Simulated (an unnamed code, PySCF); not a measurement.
CH₆O₃Si₂, SMILES O=C[SiH2][SiH](O)O. Atoms are numbered in the order given.

```xyz
12

O      1.7808     0.5318    -1.3021
C      2.0684    -0.0144    -0.2535
Si     0.7584    -1.0431     0.7631
Si    -1.2621    -0.0818     0.0555
O     -1.0286     0.2182    -1.5587
O     -1.3948     1.2878     1.0008
H      3.1244     0.0710     0.1229
H      1.1228    -0.9886     2.2084
H      0.9309    -2.4483     0.2819
H     -2.4878    -0.9170     0.1583
H     -0.1060     0.4635    -1.7670
H     -2.1452     1.8713     0.8295
```

Geometry: B3LYP-D3(BJ)/def2-SVP. The structure was generated by enumeration, and PubChem lists no compound with its InChIKey, so it may never have been made. The values are those of a single conformer.

Two levels are set side by side: PBE-D3(BJ)/def2-SVP (unnamed code) and B3LYP-D3(BJ)/def2-SVP (unnamed code). Each level has its own optimised geometry; the coordinates shown are those of the second. Frequencies come from the Hessian of PySCF at each geometry. Differences are taken from unrounded values.

```tsv
quantity	B3LYP-D3(BJ)	PBE-D3(BJ)	PBE-D3(BJ) minus B3LYP-D3(BJ)
mean bond length (Å)	1.489	1.500	0.011
bond O1–C2 (Å)	1.217	1.226	0.010
bond C2–Si3 (Å)	1.951	1.958	0.007
bond Si3–Si4 (Å)	2.347	2.351	0.004
bond Si4–O5 (Å)	1.658	1.671	0.013
bond Si4–O6 (Å)	1.669	1.683	0.013
bond C2–H7 (Å)	1.124	1.134	0.010
bond Si3–H8 (Å)	1.492	1.505	0.013
bond Si3–H9 (Å)	1.495	1.509	0.013
bond Si4–H10 (Å)	1.487	1.501	0.015
bond O5–H11 (Å)	0.977	0.990	0.013
bond O6–H12 (Å)	0.966	0.974	0.009
highest harmonic wavenumber (cm⁻¹)	3849	3740	-109
mean harmonic wavenumber (cm⁻¹)	1081	1047	-35
zero-point energy (kcal/mol)	46.38	44.89	-1.49
```

Exact exchange shortens and stiffens bonds; PBE has none. Differences between two approximate levels are no errors against the true value.
